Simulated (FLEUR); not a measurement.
# Collinear magnetic orders of ZnCu with FLEUR

Wanted: the moments of ZnCu and the energy of each order that was tried.

Main program and level: FLEUR MaX-R8.1; PBE; all-electron FLAPW, Dirac cores, scalar-relativistic bands.

This is a report of a sequence of runs, with most program output left out.

## Step 1: Starting point

The structure is cubic, space group Pm-3m (No. 221). Conventional cell: a = 2.945 Å, b = 2.945 Å, c = 2.945 Å, α = 90.00°, β = 90.00°, γ = 90.00°. Nearest to Zn lie 8 Cu at 2.55 Å. Cu has 8 Zn at 2.55 Å nearest. Farther neighbours are not listed.

As a file:

```cif
data_structure
_symmetry_space_group_name_H-M 'Pm-3m'
_symmetry_Int_Tables_number 221
_cell_length_a 2.9450
_cell_length_b 2.9450
_cell_length_c 2.9450
_cell_angle_alpha 90.000
_cell_angle_beta 90.000
_cell_angle_gamma 90.000
_cell_volume 25.54
loop_
_atom_site_label
_atom_site_type_symbol
_atom_site_symmetry_multiplicity
_atom_site_Wyckoff_symbol
_atom_site_fract_x
_atom_site_fract_y
_atom_site_fract_z
_atom_site_occupancy
Zn1 Zn 1 b 0.50000 0.50000 0.50000 1
Cu1 Cu 1 a 0.00000 0.00000 0.00000 1
```

## Step 2: Order 1, typed as ferro +

The parallel start is the test of whether parallel moments hold.

inpgen writes inp.xml from crystal.txt; cutoffs, mixing, functional, smearing and local orbitals are then set in the file. The k list default-1 (kpts.xml, not shown) is a Γ-centred 10×10×10 mesh; where the ranks do not divide the number of points, some are split in two of half the weight.

File inp.xml:

```
<?xml version="1.0" encoding="UTF-8" standalone="no"?>
<fleurInput fleurInputVersion="0.39">
   <comment>
      ZnCu
   </comment>
   <calculationSetup>
      <cutoffs Kmax="3.6" Gmax="10.8" GmaxXC="10.8" numbands="0"/>
      <scfLoop itmax="90" minDistance="0.00002" maxIterBroyd="15" imix="Anderson" alpha="0.05" precondParam="0.0" spinf="2.0" sdNocoIR="T"/>
      <coreElectrons ctail="T" frcor="F" kcrel="0" coretail_lmax="0"/>
      <xcFunctional name="pbe" relativisticCorrections="F"/>
      <magnetism jspins="2"/>
      <soc l_soc="F" theta="0.0" phi="0.0" spav="F"/>
      <expertModes spex="0" secvar="F"/>
      <geometryOptimization l_f="F" forcealpha="1.0" forcemix="BFGS" epsdisp="0.00001" epsforce="0.00001"/>
      <ldaU l_linMix="F" mixParam="0.05" spinf="1.0"/>
   </calculationSetup>
   <cell>
      <bzIntegration valenceElectrons="23.0" mode="hist" fermiSmearingEnergy="0.00183747">
         <kPointListSelection listName="default-1"/>
         <xi:include xmlns:xi="http://www.w3.org/2001/XInclude" href="kpts.xml"> </xi:include>
      </bzIntegration>
      <xi:include xmlns:xi="http://www.w3.org/2001/XInclude" href="sym.xml"> </xi:include>
      <bulkLattice scale="1.0">
         <bravaisMatrix>
            <row-1>    5.5652434369469992     0.0000000000000000     0.0000000000000000</row-1>
            <row-2>    0.0000000000000000     5.5652434369469992     0.0000000000000000</row-2>
            <row-3>    0.0000000000000000     0.0000000000000000     5.5652434369469992</row-3>
         </bravaisMatrix>
      </bulkLattice>
   </cell>
   <atomSpecies>
      <species name="Zinc (Zn)" element="Zn" atomicNumber="30">
         <mtSphere radius="2.35" gridPoints="777" logIncrement="0.016"/>
         <atomicCutoffs lmax="8" lnonsphr="6"/>
         <electronConfig flipSpins="F">
            <coreConfig>(1s1/2) (2s1/2) (2p1/2) (2p3/2) (3s1/2) (3p1/2) (3p3/2)</coreConfig>
            <valenceConfig>(4s1/2) (3d3/2) (3d5/2)</valenceConfig>
         </electronConfig>
         <energyParameters s="4" p="4" d="3" f="4"/>
      </species>
      <species name="Copper (Cu.500" element="Cu" atomicNumber="29">
         <mtSphere radius="2.35" gridPoints="777" logIncrement="0.016"/>
         <atomicCutoffs lmax="8" lnonsphr="6"/>
         <electronConfig flipSpins="F">
            <coreConfig>(1s1/2) (2s1/2) (2p1/2) (2p3/2) (3s1/2) (3p1/2) (3p3/2)</coreConfig>
            <valenceConfig>(4s1/2) (3d3/2) (3d5/2)</valenceConfig>
            <stateOccupation state="(4s1/2)" spinUp="0.75" spinDown="0.25"/>
         </electronConfig>
         <energyParameters s="4" p="4" d="3" f="4"/>
      </species>
   </atomSpecies>
   <atomGroups>
      <atomGroup species="Zinc (Zn)">
         <relPos label="                   1">1.000/2.000 1.000/2.000 1.000/2.000</relPos>
         <force calculate="T" relaxXYZ="TTT"/>
      </atomGroup>
      <atomGroup species="Copper (Cu.500">
         <relPos label="                   2">.0000000000 .0000000000 .0000000000</relPos>
         <force calculate="T" relaxXYZ="TTT"/>
      </atomGroup>
   </atomGroups>
   <output dos="F" band="F" slice="F">
      <bandDOS minEnergy="-.5*Htr" maxEnergy="0.5*Htr" sigma="0.015" storeEVData="T"/>
      <plotting iplot="0" polar="F">
         <plot TwoD="T" vec1="  1.0  0.0  0.0" vec2="  0.0  1.0  0.0" vec3="  0.0  0.0  1.0" zero="  0.0  0.0  0.0" file="plot"/>
      </plotting>
      <moessbauerParams electricFieldGradient="F" isomerShift="F" coreHyperfine="F" valenceHyperfine="F"/>
   </output>
</fleurInput>
```

File crystal.txt:

```
ZnCu
&input film=F cartesian=F /
2.94500000000  0.00000000000  0.00000000000
0.00000000000  2.94500000000  0.00000000000
0.00000000000  0.00000000000  2.94500000000
1.8897261246
1.0 1.0 1.0

2
30 0.50000000000  0.50000000000  0.50000000000
29 0.00000000000  0.00000000000  0.00000000000 : 0.500

&kpt div1=10 div2=10 div3=10 gamma=T /
```

Run with:

```
OMP_NUM_THREADS=1 inpgen -f crystal.txt > inpgen.log  # inp.xml is then edited as shown
OMP_NUM_THREADS=1 mpirun -n 4 fleur_MPI > fleur.log
```

It took 11 s on 4 MPI ranks of Intel Xeon Platinum 8488C (Sapphire Rapids), shared host; peak memory 0.2 GiB.

This step gave:

```yaml
free_energy: -93911.0017 eV
program_s_band_gap_on_this_mesh_in_a_metal_only_a_level_spacing: 0.03623 eV
final_state: non-magnetic
```

After 23 cycles the seed has died away: no moment is left.

## Step 3: Run 2 (antiferro q=(1/2,1/2,1/2) +-)

Another pattern of signs weighs the neighbour shells otherwise.

This order needs a doubled cell of 4 atoms. The mesh is halved along the doubled vector, so that both cells sample the same points. The k list default-1 (kpts.xml, not shown) is a Γ-centred 5×10×10 mesh.

inp.xml, as its differences from that of step 2:

```diff
@@ -17,3 +17,3 @@
    <cell>
-      <bzIntegration valenceElectrons="23.0" mode="hist" fermiSmearingEnergy="0.00183747">
+      <bzIntegration valenceElectrons="46.0" mode="hist" fermiSmearingEnergy="0.00183747">
          <kPointListSelection listName="default-1"/>
@@ -24,5 +24,5 @@
          <bravaisMatrix>
-            <row-1>    5.5652434369469992     0.0000000000000000     0.0000000000000000</row-1>
-            <row-2>    0.0000000000000000     5.5652434369469992     0.0000000000000000</row-2>
-            <row-3>    0.0000000000000000     0.0000000000000000     5.5652434369469992</row-3>
+            <row-1>   11.1304868738939984     0.0000000000000000     0.0000000000000000</row-1>
+            <row-2>    5.5652434369469992     5.5652434369469992     0.0000000000000000</row-2>
+            <row-3>    5.5652434369469992     0.0000000000000000     5.5652434369469992</row-3>
          </bravaisMatrix>
@@ -50,2 +50,12 @@
       </species>
+      <species name="Copper (Cu-.500" element="Cu" atomicNumber="29">
+         <mtSphere radius="2.35" gridPoints="777" logIncrement="0.016"/>
+         <atomicCutoffs lmax="8" lnonsphr="6"/>
+         <electronConfig flipSpins="F">
+            <coreConfig>(1s1/2) (2s1/2) (2p1/2) (2p3/2) (3s1/2) (3p1/2) (3p3/2)</coreConfig>
+            <valenceConfig>(4s1/2) (3d3/2) (3d5/2)</valenceConfig>
+            <stateOccupation state="(4s1/2)" spinUp="0.25" spinDown="0.75"/>
+         </electronConfig>
+         <energyParameters s="4" p="4" d="3" f="4"/>
+      </species>
    </atomSpecies>
@@ -53,3 +63,4 @@
       <atomGroup species="Zinc (Zn)">
-         <relPos label="                   1">1.000/2.000 1.000/2.000 1.000/2.000</relPos>
+         <relPos label="                   1">-1.000/4.000 1.000/2.000 1.000/2.000</relPos>
+         <relPos label="                   2">1.000/4.000 1.000/2.000 1.000/2.000</relPos>
          <force calculate="T" relaxXYZ="TTT"/>
@@ -57,3 +68,7 @@
       <atomGroup species="Copper (Cu.500">
-         <relPos label="                   2">.0000000000 .0000000000 .0000000000</relPos>
+         <relPos label="                   3">.0000000000 .0000000000 .0000000000</relPos>
+         <force calculate="T" relaxXYZ="TTT"/>
+      </atomGroup>
+      <atomGroup species="Copper (Cu-.500">
+         <relPos label="                   4">1.000/2.000 .0000000000 .0000000000</relPos>
          <force calculate="T" relaxXYZ="TTT"/>
```

File crystal.txt:

```
ZnCu
&input film=F cartesian=F /
5.89000000000  0.00000000000  0.00000000000
2.94500000000  2.94500000000  0.00000000000
2.94500000000  0.00000000000  2.94500000000
1.8897261246
1.0 1.0 1.0

4
30 0.75000000000  0.50000000000  0.50000000000
30 0.25000000000  0.50000000000  0.50000000000
29 0.00000000000  0.00000000000  0.00000000000 : 0.500
29 0.50000000000  0.00000000000  0.00000000000 : -0.500

&kpt div1=5 div2=10 div3=10 gamma=T /
```

Elapsed: 32 s, on 4 MPI ranks; peak memory 0.27 GiB; 2.1 min of CPU time.

The spin moment in the muffin-tin sphere vanishes on all atoms.

Read from the output:

```yaml
free_energy: -187822.0035 eV
program_s_band_gap_on_this_mesh_in_a_metal_only_a_level_spacing: 0.03623 eV
final_state: non-magnetic
```

It ends in the same state without moments as the first start; the 0.0044 meV a seeded atom between them is numerical noise.

## Step 4: Start 3: antiferro q=(0,0,1/2) +-

This order needs a doubled cell of 4 atoms. The mesh is halved along the doubled vector, so that both cells sample the same points. The k list default-1 (kpts.xml, not shown) is a Γ-centred 10×10×5 mesh.

inp.xml, as its differences from that of step 3:

```diff
@@ -24,5 +24,5 @@
          <bravaisMatrix>
-            <row-1>   11.1304868738939984     0.0000000000000000     0.0000000000000000</row-1>
-            <row-2>    5.5652434369469992     5.5652434369469992     0.0000000000000000</row-2>
-            <row-3>    5.5652434369469992     0.0000000000000000     5.5652434369469992</row-3>
+            <row-1>    5.5652434369469992     0.0000000000000000     0.0000000000000000</row-1>
+            <row-2>    0.0000000000000000     5.5652434369469992     0.0000000000000000</row-2>
+            <row-3>    0.0000000000000000     0.0000000000000000    11.1304868738939984</row-3>
          </bravaisMatrix>
@@ -63,4 +63,4 @@
       <atomGroup species="Zinc (Zn)">
-         <relPos label="                   1">-1.000/4.000 1.000/2.000 1.000/2.000</relPos>
-         <relPos label="                   2">1.000/4.000 1.000/2.000 1.000/2.000</relPos>
+         <relPos label="                   1">1.000/2.000 1.000/2.000 1.000/4.000</relPos>
+         <relPos label="                   2">1.000/2.000 1.000/2.000 -1.000/4.000</relPos>
          <force calculate="T" relaxXYZ="TTT"/>
@@ -72,3 +72,3 @@
       <atomGroup species="Copper (Cu-.500">
-         <relPos label="                   4">1.000/2.000 .0000000000 .0000000000</relPos>
+         <relPos label="                   4">.0000000000 .0000000000 1.000/2.000</relPos>
          <force calculate="T" relaxXYZ="TTT"/>
```

File crystal.txt:

```
ZnCu
&input film=F cartesian=F /
2.94500000000  0.00000000000  0.00000000000
0.00000000000  2.94500000000  0.00000000000
0.00000000000  0.00000000000  5.89000000000
1.8897261246
1.0 1.0 1.0

4
30 0.50000000000  0.50000000000  0.25000000000
30 0.50000000000  0.50000000000  0.75000000000
29 0.00000000000  0.00000000000  0.00000000000 : 0.500
29 0.00000000000  0.00000000000  0.50000000000 : -0.500

&kpt div1=10 div2=10 div3=5 gamma=T /
```

Wall time 25 s (4 MPI ranks); peak memory 0.3 GiB; 98 s of CPU time.

The spin moment in the muffin-tin sphere vanishes on all atoms.

Read from the output:

```yaml
free_energy: -187822.0035 eV
program_s_band_gap_on_this_mesh_in_a_metal_only_a_level_spacing: 0.03623 eV
final_state: non-magnetic
```

It ends in the same state without moments as the first start; the 1.2e-4 meV a seeded atom between them is numerical noise.

## Step 5: Order 4, typed as antiferro q=(0,1/2,1/2) +-

An opposed order shows whether neighbours prefer unlike signs.

The cell is doubled to 4 atoms to hold this order. The mesh is halved along the doubled vector, so that both cells sample the same points. The k list default-1 (kpts.xml, not shown) is a Γ-centred 10×5×10 mesh.

inp.xml, as its differences from that of step 4:

```diff
@@ -25,4 +25,4 @@
             <row-1>    5.5652434369469992     0.0000000000000000     0.0000000000000000</row-1>
-            <row-2>    0.0000000000000000     5.5652434369469992     0.0000000000000000</row-2>
-            <row-3>    0.0000000000000000     0.0000000000000000    11.1304868738939984</row-3>
+            <row-2>    0.0000000000000000    11.1304868738939984     0.0000000000000000</row-2>
+            <row-3>    0.0000000000000000     5.5652434369469992     5.5652434369469992</row-3>
          </bravaisMatrix>
@@ -63,4 +63,4 @@
       <atomGroup species="Zinc (Zn)">
-         <relPos label="                   1">1.000/2.000 1.000/2.000 1.000/4.000</relPos>
-         <relPos label="                   2">1.000/2.000 1.000/2.000 -1.000/4.000</relPos>
+         <relPos label="                   1">1.000/2.000 .0000000000 1.000/2.000</relPos>
+         <relPos label="                   2">1.000/2.000 1.000/2.000 1.000/2.000</relPos>
          <force calculate="T" relaxXYZ="TTT"/>
@@ -72,3 +72,3 @@
       <atomGroup species="Copper (Cu-.500">
-         <relPos label="                   4">.0000000000 .0000000000 1.000/2.000</relPos>
+         <relPos label="                   4">.0000000000 1.000/2.000 .0000000000</relPos>
          <force calculate="T" relaxXYZ="TTT"/>
```

File crystal.txt:

```
ZnCu
&input film=F cartesian=F /
2.94500000000  0.00000000000  0.00000000000
0.00000000000  5.89000000000  0.00000000000
0.00000000000  2.94500000000  2.94500000000
1.8897261246
1.0 1.0 1.0

4
30 0.50000000000  0.00000000000  0.50000000000
30 0.50000000000  0.50000000000  0.50000000000
29 0.00000000000  0.00000000000  0.00000000000 : 0.500
29 0.00000000000  0.50000000000  0.00000000000 : -0.500

&kpt div1=10 div2=5 div3=10 gamma=T /
```

It took 41 s on 4 MPI ranks; peak memory 0.3 GiB; 2.7 min of CPU time.

Numbers from this step:

| Item | Value |
| --- | --- |
| free energy | -187822.0035 eV |
| program's band gap on this mesh (in a metal only a level spacing) | 0.03623 eV |
| final state | non-magnetic |

It ends in the same state without moments as the first start; the 0.0033 meV a seeded atom between them is numerical noise.

## Step 6: Order 5, typed as no spin polarisation

Without spin polarisation no moment can form, so the difference from the other runs is what forming moments gains.

The k list default-1 (kpts.xml, not shown) is a Γ-centred 10×10×10 mesh.

File inp.xml:

```
<?xml version="1.0" encoding="UTF-8" standalone="no"?>
<fleurInput fleurInputVersion="0.39">
   <comment>
      ZnCu
   </comment>
   <calculationSetup>
      <cutoffs Kmax="3.6" Gmax="10.8" GmaxXC="10.8" numbands="0"/>
      <scfLoop itmax="90" minDistance="0.00002" maxIterBroyd="15" imix="Anderson" alpha="0.05" precondParam="0.0" spinf="2.0" sdNocoIR="T"/>
      <coreElectrons ctail="T" frcor="F" kcrel="0" coretail_lmax="0"/>
      <xcFunctional name="pbe" relativisticCorrections="F"/>
      <magnetism jspins="1"/>
      <soc l_soc="F" theta="0.0" phi="0.0" spav="F"/>
      <expertModes spex="0" secvar="F"/>
      <geometryOptimization l_f="F" forcealpha="1.0" forcemix="BFGS" epsdisp="0.00001" epsforce="0.00001"/>
      <ldaU l_linMix="F" mixParam="0.05" spinf="1.0"/>
   </calculationSetup>
   <cell>
      <bzIntegration valenceElectrons="23.0" mode="hist" fermiSmearingEnergy="0.00183747">
         <kPointListSelection listName="default-1"/>
         <xi:include xmlns:xi="http://www.w3.org/2001/XInclude" href="kpts.xml"> </xi:include>
      </bzIntegration>
      <xi:include xmlns:xi="http://www.w3.org/2001/XInclude" href="sym.xml"> </xi:include>
      <bulkLattice scale="1.0">
         <bravaisMatrix>
            <row-1>    5.5652434369469992     0.0000000000000000     0.0000000000000000</row-1>
            <row-2>    0.0000000000000000     5.5652434369469992     0.0000000000000000</row-2>
            <row-3>    0.0000000000000000     0.0000000000000000     5.5652434369469992</row-3>
         </bravaisMatrix>
      </bulkLattice>
   </cell>
   <atomSpecies>
      <species name="Zinc (Zn)" element="Zn" atomicNumber="30">
         <mtSphere radius="2.35" gridPoints="777" logIncrement="0.016"/>
         <atomicCutoffs lmax="8" lnonsphr="6"/>
         <electronConfig flipSpins="F">
            <coreConfig>(1s1/2) (2s1/2) (2p1/2) (2p3/2) (3s1/2) (3p1/2) (3p3/2)</coreConfig>
            <valenceConfig>(4s1/2) (3d3/2) (3d5/2)</valenceConfig>
         </electronConfig>
         <energyParameters s="4" p="4" d="3" f="4"/>
      </species>
      <species name="Copper (Cu)" element="Cu" atomicNumber="29">
         <mtSphere radius="2.35" gridPoints="777" logIncrement="0.016"/>
         <atomicCutoffs lmax="8" lnonsphr="6"/>
         <electronConfig flipSpins="F">
            <coreConfig>(1s1/2) (2s1/2) (2p1/2) (2p3/2) (3s1/2) (3p1/2) (3p3/2)</coreConfig>
            <valenceConfig>(4s1/2) (3d3/2) (3d5/2)</valenceConfig>
            <stateOccupation state="(4s1/2)" spinUp="0.500000" spinDown="0.500000"/>
         </electronConfig>
         <energyParameters s="4" p="4" d="3" f="4"/>
      </species>
   </atomSpecies>
   <atomGroups>
      <atomGroup species="Zinc (Zn)">
         <relPos label="                   1">1.000/2.000 1.000/2.000 1.000/2.000</relPos>
         <force calculate="T" relaxXYZ="TTT"/>
      </atomGroup>
      <atomGroup species="Copper (Cu)">
         <relPos label="                   2">.0000000000 .0000000000 .0000000000</relPos>
         <force calculate="T" relaxXYZ="TTT"/>
      </atomGroup>
   </atomGroups>
   <output dos="F" band="F" slice="F">
      <bandDOS minEnergy="-.5*Htr" maxEnergy="0.5*Htr" sigma="0.015" storeEVData="T"/>
      <plotting iplot="0" polar="F">
         <plot TwoD="T" vec1="  1.0  0.0  0.0" vec2="  0.0  1.0  0.0" vec3="  0.0  0.0  1.0" zero="  0.0  0.0  0.0" file="plot"/>
      </plotting>
      <moessbauerParams electricFieldGradient="F" isomerShift="F" coreHyperfine="F" valenceHyperfine="F"/>
   </output>
</fleurInput>
```

File crystal.txt:

```
ZnCu
&input film=F cartesian=F /
2.94500000000  0.00000000000  0.00000000000
0.00000000000  2.94500000000  0.00000000000
0.00000000000  0.00000000000  2.94500000000
1.8897261246
1.0 1.0 1.0

2
30 0.50000000000  0.50000000000  0.50000000000
29 0.00000000000  0.00000000000  0.00000000000

&kpt div1=10 div2=10 div3=10 gamma=T /
```

Wall time 5.3 s (4 MPI ranks); peak memory 0.18 GiB; 20 s of CPU time.

This step gave:

| Item | Value |
| --- | --- |
| free energy | -93911.0017 eV |
| program's band gap on this mesh (in a metal only a level spacing) | 0.03623 eV |
| final state | non-magnetic (no spin polarisation) |

It ends in the same state without moments as the first start; the 0.0012 meV a seeded atom between them is numerical noise.

## Step 7: Energies of the orders

Free energies are divided by the number of seeded atoms, so that cells of unlike size compare. Wavevectors q in the names are fractions of the primitive cell's reciprocal vectors.

Orders:

| start | final state | typed order kept | energy over the lowest (meV a seeded atom) | largest sphere moment (μB) | net moment (μB a primitive cell) | mesh matched | CPU time (s) |
| --- | --- | --- | --- | --- | --- | --- | --- |
| ferro + | non-magnetic | no | 0 | 0 | 0 | yes | 43.61 |
| antiferro q=(1/2,1/2,1/2) +- | non-magnetic | no | 0.004367 | 0 | 0 | yes | 125.5 |
| antiferro q=(0,0,1/2) +- | non-magnetic | no | 1.22e-4 | 0 | 0 | yes | 97.84 |
| antiferro q=(0,1/2,1/2) +- | non-magnetic | no | 0.003306 | 0 | 0 | yes | 161.8 |
| no spin polarisation | non-magnetic | - | 0.001241 | 0 | 0 | yes | 20 |

## Step 8: What came out

```
lowest state found       : non-magnetic (typed ferro +)
largest site spin moment : 0 μB
```

In words: The lowest state carries no moment above 0.15 μB, and no start kept one. Only 5 starts were tried; other patterns of signs, canted and longer-period orders were not.

[Logs and program files are shortened in this print: banners, set-up blocks, solver, clock and traceback lines can be left out without a mark of their own.]

[Logs are printed without paths, hosts, clocks, repeated set-up lines and the standing remarks that a program may print on its own settings, such as how far it seeks lower states.]

[Hosts, paths, dates, database ids (printed as entryN), source tags and the programs' standing remarks are cut or masked in the printed files.]

[Where a cell is said to come from a database of computed structures, the database is the Materials Project.]
